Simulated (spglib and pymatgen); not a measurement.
**Pr$_{2}$Tl: one structure**

An unreduced description of a crystal follows.

```
Pr2Tl
1.0
   -6.08246    -1.42262    -3.09714
   -8.50295    -2.02907     1.93502
   -3.57421     4.22003   -10.61492
Pr Tl
4 2
Cartesian
 -9.45262   1.04269  -5.93945
-11.80933  -1.19389  -4.20776
-11.65777   2.21224  -9.99393
 -8.76810  -0.48258  -2.65919
-14.69900   1.50093 -11.54250
-12.49385   0.33138  -7.48802
```

Determine the space group and list the independent atoms.

Hexagonal, point group 6/mmm, Pearson symbol hP6; the primitive cell holds 6 atoms. Sites, in one of the equivalent choices of origin:

Space group P6₃/mmc (No. 194); a = 5.6169 Å, b = 5.6169 Å, c = 6.9723 Å, α = 90.00°, β = 90.00°, γ = 120.00°

```tsv
atom	site	symmetry	x	y	z
Pr	2d	-6m2	0.6667	0.3333	0.2500
Pr	2a	-3m.	0.0000	0.0000	0.0000
Tl	2c	-6m2	0.3333	0.6667	0.2500
```

Structure: Materials Project mp-12600, relaxed with DFT. Analysis: spglib and pymatgen, 0.01 Å.
